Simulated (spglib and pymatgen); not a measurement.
Space group I4/mcm (No. 140); a = 7.6898 Å, b = 7.6898 Å, c = 11.5701 Å, α = 90.00°, β = 90.00°, γ = 90.00°

```json
[
 {"atom": "Nd", "site": "4a", "symmetry": "422", "x": "0.0000", "y": "0.0000", "z": "0.2500"},
 {"atom": "Co", "site": "16l", "symmetry": "..m", "x": "0.1281", "y": "0.3719", "z": "0.1800"},
 {"atom": "Co", "site": "16k", "symmetry": "m..", "x": "0.0677", "y": "0.1966", "z": "0.0000"},
 {"atom": "Co", "site": "4d", "symmetry": "m.mm", "x": "0.0000", "y": "0.5000", "z": "0.0000"},
 {"atom": "Si", "site": "16l", "symmetry": "..m", "x": "0.3324", "y": "0.1676", "z": "0.1241"}
]
```

Problem. Do the factor-group analysis of the Γ-point phonons.

Solution. Point group 4/mmm, 28 atoms in the primitive cell, 84 modes. Γ = 6A1g + 5A2g + 4B1g + 6B2g + 9Eg + 3A1u + 7A2u + 6B1u + 3B2u + 13Eu. Acoustic: A2u + Eu. IR active: 6A2u + 12Eu. Raman active: 6A1g + 4B1g + 6B2g + 9Eg. Silent: 5A2g + 3A1u + 6B1u + 3B2u. (Labels as in phonopy's character tables, standard setting.)

Structure: Materials Project mp-17319, relaxed with DFT. Analysis: spglib and pymatgen, 0.01 Å.
